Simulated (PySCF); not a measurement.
Gas-phase reaction: CF3 + Cl = CClF3

Energies from PySCF, thermal terms from the rigid-rotor harmonic-oscillator model, ideal gas at 1 bar. 'Table' is the NASA 1993 thermochemical table (part measured, part estimated). † marks an energy on the PBE0/def2-TZVP geometry and frequencies; other levels use their own. MP2 freezes the core. Open shells (unrestricted): CF3 (multiplicity 2), Cl (multiplicity 2, electronic degeneracy 6); the rest are closed-shell singlets. Spin-orbit splitting is ignored; it lowers the true energy and changes the entropy of Cl. B3LYP is the form with VWN-RPA correlation. MP2 isn't extrapolated to the basis-set limit; its ΔH°(298 K) is -351.0 kJ in def2-SVP and -372.8 kJ in def2-TZVPP. The harmonic model lacks anharmonicity and excited electronic states, which grow with temperature; levels with a mode under 35 cm⁻¹ are left out. The table's entry may be an old estimate for CF3, CClF3 (not checked at source).

ΔH° and ΔS° at 298 K: table -359 kJ, -145 J/K; B3LYP/def2-TZVP† -335 kJ, -147 J/K; HF/def2-TZVP† -219 kJ, -147 J/K; MP2/def2-SVP† -351 kJ, -147 J/K; PBE/def2-SVP -374 kJ, -147 J/K; PBE/def2-TZVP† -364 kJ, -147 J/K.

Question: With the heat capacities included, give log10 K at 800, 1200, 1400, 1600, 1800 K for each.

Answer: 
| T (K) | table | B3LYP/def2-TZVP† | HF/def2-TZVP† | MP2/def2-SVP† | PBE/def2-SVP | PBE/def2-TZVP† |
|---|---|---|---|---|---|---|
| 800 | 15.8 | 14.2 | 6.6 | 15.2 | 16.7 | 16.1 |
| 1200 | 8.0 | 6.9 | 1.8 | 7.6 | 8.6 | 8.2 |
| 1400 | 5.8 | 4.8 | 0.5 | 5.4 | 6.3 | 5.9 |
| 1600 | 4.1 | 3.3 | -0.5 | 3.8 | 4.6 | 4.2 |
| 1800 | 2.8 | 2.1 | -1.3 | 2.5 | 3.3 | 2.9 |
Ten kJ in ΔG° is worth 0.65 decades in K at 800 K and 0.29 at 1800 K. Holding ΔH° and ΔS° at their 298 K values would give 2.8 (table), 2.0 (B3LYP/def2-TZVP†), -1.4 (HF/def2-TZVP†) at 1800 K.
